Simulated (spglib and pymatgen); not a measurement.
Simulated powder pattern, Cu Kα1, λ = 1.54056 Å (kinematic, ideal powder, no thermal factors, no anomalous dispersion; the 14 strongest lines at most, above 1 %, up to 2θ = 90°):

```
2θ (°)  I/Imax (%)
------  ----------
17.75          1.2
20.52          3.9
29.19          100
41.75           29
46.95          1.7
51.75           41
60.52           18
68.58           19
76.22          6.0
83.61           22
```

### Question
To which candidate does the pattern belong?
A. Ba2SmTaO6, Fm-3m (No. 225), a = b = c = 8.6472 Å, α = β = γ = 90.00°
B. Ba2LaTaO6, R-3, hexagonal axes (No. 148), a = b = 6.2004 Å, c = 14.9501 Å, α = β = 90.00°, γ = 120.00°
C. Ba2ScTaO6, Fm-3m (No. 225), a = b = c = 8.3149 Å, α = β = γ = 90.00°
D. Ba2TaBiO6, R-3, hexagonal axes (No. 148), a = b = 6.1513 Å, c = 14.8687 Å, α = β = 90.00°, γ = 120.00°

### Answer
A, Ba2SmTaO6, Fm-3m (No. 225), a = b = c = 8.6472 Å, α = β = γ = 90.00°

Other candidates: Ba2ScTaO6, DFT-relaxed, Materials Project mp-1205823; Ba2TaBiO6, DFT-relaxed, Materials Project mp-23092; Ba2LaTaO6, DFT-relaxed, Materials Project mp-13056.

Coordinates from mp-1214622 of the Materials Project (computed, not measured). Analysis: spglib and pymatgen, 0.01 Å.
